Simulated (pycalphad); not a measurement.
Source of the numbers: pycalphad with the COST 507 light-alloy database (1999); pressure 1 atm. The database dates from 1999; later assessments differ in places, in temperatures and in the compounds included. The system is extrapolated from its subsystems; higher-order compounds may be missing. Diffusion is slow at the low end, where real alloys seldom reach equilibrium.

Q: How does the equilibrium phase assembly of Al-12.59Zn-2.024Cu (wt.%) change on cooling from 1100 K to 350 K?

A: 
| T (K) | phases above | phases below |
|---|---|---|
| 905.9 | liquid | fcc + liquid |
| 830.2 | fcc + liquid | fcc |
| 753.3 | fcc | bcc + fcc |
| 619.8 | bcc + fcc | ALCU_THETA + bcc + fcc |
| 438 ± 1 | ALCU_THETA + bcc + fcc | ALCU_THETA + fcc + hcp (Zn) |
Changes were sought between steps of 25 K, so a narrower field can be missed.

Database names, with the compositions (at.%) that they take in these runs: ALCU_THETA: Al 67 Cu 33.
